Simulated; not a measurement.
A set of cells, compared by their band gap.

Cell A: LiF (zinc blende, F-43m), 2 atoms in the cell; this is a structure built by hand that this text hasn't matched to a measured one, k-point mesh 14×14×14 on the run's own vectors.
```
CELL_PARAMETERS angstrom
      0.00000     2.15142     2.15142
      2.15142     0.00000     2.15142
      2.15142     2.15142     0.00000
ATOMIC_POSITIONS crystal
  F  0.25000 0.25000 0.25000
  Li 0.00000 0.00000 0.00000
```

Cell B: LiF (wurtzite, P6₃mc), 4 atoms in the cell; this is a structure built by hand that this text hasn't matched to a measured one, k-point mesh 12×12×8 on the run's own vectors.
```
LiF
1.0
    3.08545     0.00000     0.00000
   -1.54272     2.67208     0.00000
    0.00000     0.00000     4.81751
Li F
2 2
Cartesian
  1.54272   0.89069   0.03330
  0.00000   1.78138   2.44205
  1.54272   0.89069   2.97861
  0.00000   1.78138   0.56986
```

Cell C: LiF (P6₃/mmc), 4 atoms in the cell; this is a structure built by hand that this text hasn't matched to a measured one, k-point mesh 12×12×4 on the run's own vectors.
```
LiF
1.0
    3.27890     0.00000     0.00000
   -1.63945     2.83961     0.00000
    0.00000     0.00000     4.03614
Li F
2 2
Cartesian
  0.00000   1.89307   1.00904
  1.63945   0.94654   3.02711
  0.00000   1.89307   3.02711
  1.63945   0.94654   1.00904
```

Computed with an electronic-structure code (plane waves, PAW), the program's default PAW set, cutoff 500 eV. The structures are at rest with PBE+D3(BJ); other levels are single points on them. Neutral cells; Fermi-Dirac smearing of at most 0.05 eV in the solids, energies taken to zero width. The lattices are those relaxed with PBE+D3(BJ), so at other levels the solids can be strained. A dispersion term ran beside these levels; it doesn't touch the electrons. Gaps are highest filled to lowest empty Kohn-Sham level on the run's k-point mesh, states of defects and surfaces included; edges off the mesh make the true gap smaller, and under 0.08 eV counts as none; a gap is called direct where the least direct separation is within 0.02 eV of it.

Problem. Give the band gap (eV) at the level r2SCAN, cell by cell.

Solution. 
| cell | r2SCAN |
|---|---|
| A | 8.61 (direct) |
| B | 8.54 (direct) |
| C | 8.48 (direct) |

With r2SCAN the value is lowest for C and highest for A.

The program is a first-principles code.
